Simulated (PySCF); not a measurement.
Gas-phase reaction: 4 GeH3Cl ⇌ 3 GeH4 + GeCl4

Method: PySCF energies plus ideal-gas RRHO corrections (1 bar). † marks an energy on the PBE0/def2-TZVP geometry and frequencies; other levels use their own. MP2 freezes the core. 6-31G* has spherical d functions here. All species are closed-shell singlets. B3LYP is the form with VWN-RPA correlation. Ge: all electrons, no relativistic terms. MP2 isn't extrapolated to the basis-set limit.

B3LYP/6-31G* gives ΔH°(298 K) = 9 kJ.

What do MP2/def2-SVP†, ωB97M-V/def2-TZVP†, MP2/def2-TZVPP† give?

MP2/def2-SVP†: -21 kJ; ωB97M-V/def2-TZVP†: -2 kJ; MP2/def2-TZVPP†: -8 kJ. For scale, ΔH°(298 K) is 9 kJ at this level, -2 kJ at ωB97M-V/def2-TZVP†, and runs from -21 to 52 kJ over the 20 levels computed († marks an energy on the PBE0/def2-TZVP geometry).
